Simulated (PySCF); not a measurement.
Gas-phase reaction: 2 HCHO (formaldehyde) + 2 C₂H₂ (acetylene) → 2 CO + C₄H₈ (isobutene)

Energies from PySCF (xtb for GFN2), thermal terms from the rigid-rotor harmonic-oscillator model, ideal gas at 1 bar. Table values come from the NASA 1993 polynomials. † marks an energy on the PBE0/def2-TZVP geometry and frequencies; other levels use their own. CCSD(T) freezes the core. All species are closed-shell singlets. CCSD(T) isn't extrapolated to the basis-set limit.

```csv
level,"ΔH°(298 K), kJ"
table,-477.4
BLYP/def2-TZVP†,(withheld)
CCSD(T)/def2-SVP†,-518.2
GFN2-xTB,-216.5
PBE0/def2-QZVP†,(withheld)
r2SCAN/def2-TZVP†,-476.9
ωB97M-V/def2-TZVP†,(withheld)
ωB97X-V/def2-TZVP†,(withheld)
```

Some entries are withheld; supply them.


- BLYP/def2-TZVP†, ΔH°(298 K), kJ: -414.9
- PBE0/def2-QZVP†, ΔH°(298 K), kJ: -479.7
- ωB97M-V/def2-TZVP†, ΔH°(298 K), kJ: -498.2
- ωB97X-V/def2-TZVP†, ΔH°(298 K), kJ: -503.8
